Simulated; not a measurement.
A self-consistent single point of IrF3 (P1, 8 atoms in the cell) with the unnamed code.

Computed with PBE0, default PAW files made with PBE (plane waves; the unnamed code).

```yaml
crystal:
  lattice:
    - [2.47945, 1.43151, 4.57161]
    - [-2.47945, 1.43151, 4.57161]
    - [0.00000, -2.86302, 4.57161]
  atoms:
    - { symbol: Ir, position: [0.99437, 0.00139, 0.00861] }
    - { symbol: Ir, position: [0.50165, 0.50598, 0.49539] }
    - { symbol: F, position: [0.92217, 0.24766, 0.57912] }
    - { symbol: F, position: [0.07200, 0.74916, 0.42675] }
    - { symbol: F, position: [0.57572, 0.92032, 0.25018] }
    - { symbol: F, position: [0.42572, 0.08163, 0.74399] }
    - { symbol: F, position: [0.26284, 0.57544, 0.91588] }
    - { symbol: F, position: [0.74552, 0.41842, 0.08008] }
```

Reference input (self-consistent single point, DFT, HSE06, plane waves, default PAW files made with PBE): basis.ecutwfc = 420 eV; kpoints.mp_grid.grid = 3 3 3; hamiltonian.xc = hse06; hamiltonian.pseudopotentials = {kind: paw} (the program's default PAW files); scf.occupations.method = fixed. This run's input differs from it in these lines:

Input for the unnamed code:
```diff
@@ -20,3 +20,3 @@
 hamiltonian:
-  xc: hse06
+  xc: pbe0
   pseudopotentials:
```

Output, abridged:

```
   [... inner SCF lines left out ...]
SCF 1 stopped early in 5 iterations: F = -28714.164685 eV  dr2 = 8.74e-5
Functional: x = 0.75 pbe(κ = 0.804, μ = 0.2195149727645171) + 0.25 exact, c = pbe(β = 0.06672455060314922)
Exchange kernel: α = 0.2500, full range, Wigner–Seitz truncation, v(0) = 6596.1402 eV·Å³, q-mesh 3×3×3, nearest image of the exchange supercell L = 14.88 Å, …
SCF 2 stopped early in 9 iterations: F = -28712.536815 eV  dr2 = 2.19e-5
hybrid outer 1: dexx = +1.620e-1 eV, tail = 3.70e-4 eV
   [... lines left out ...]
hybrid outer 2: dexx = +3.370e-5 eV, tail = 2.97e-7 eV, Δε = 4.71e-3 eV (about 1.56e-4 eV left of the loop's levels), ΔF = 2.44e-2 eV/Å (tail 3.10e-3)
Exchange kernel: α = 0.2500, full range, Wigner–Seitz truncation, v(0) = 6596.1402 eV·Å³, q-mesh 3×3×3, nearest image of the exchange supercell L = 14.88 Å, …
SCF 4 converged in 3 iterations: F = -28712.538634 eV  dr2 = 1.16e-9
hybrid outer 3: dexx = +3.128e-8 eV, tail = 2.86e-9 eV, Δε = 2.22e-4 eV (about 2.45e-5 eV left of the loop's levels), ΔF = 2.03e-4 eV/Å (tail 1.44e-4)
hybrid SCF converged: 3 outer / 18 inner (+5 warm-up), last move |dexx| = 3.13e-8 eV, tail = 2.86e-9 eV
Stability not checked (fock_operator)
Free energy (F): -28712.538634 eV
Frozen-core exchange: fock
Internal energy: -28712.538634 eV  (E = F + TS)
E sigma→0 (E₀):  -28712.538634 eV
Fermi energy:    6.900526 eV
--- Forces (eV/Å), atoms counted from 1 ---
  atom   1  Ir     0.92591185     0.99105582    -0.71469061
  atom   2  Ir     0.49459980    -0.80384856    -0.60805380
  atom   3  F     -0.27142006    -0.40246647     0.12440531
  atom   4  F      0.36599247     0.31414765     0.27641958
   [... lines left out ...]
  atom   8  F     -0.17084410    -0.19386319     0.29172310
--- Stress (GPa, compression-positive) ---
       -3.476388      -0.839066      -1.537583
       -0.839066      -2.478242      -0.297210
       -1.537583      -0.297210      -2.328117
  P = ⅓ Tr σ = -2.7609 GPa (-27.609 kbar)
  The stress holds the Pulay correction. Without it, at fixed plane waves, as pw.x and ABINIT print it: P = -3.1595 GPa
```

The run converged, with 23 iterations in all over 4 SCF loops. Against the reference run the pressure goes from -2.88 to -2.76 GPa, the largest force moves little (1.524 to 1.533 eV/Å) and the gap on the mesh goes from 3.235 to 4.037 eV.

The starting cell comes from a database of computed structures (which also holds hypothetical and non-ambient phases and stackings), without a prior relaxation at this level. Its atoms were displaced at random from the sites of space group no. 167. Spin-orbit coupling is off. Forces in this geometry exceed 1 eV/Å. The unnamed code's pressure includes its estimate of the finite-basis (Pulay) stress.

Cost on one core of a shared machine: roughly 3 min.
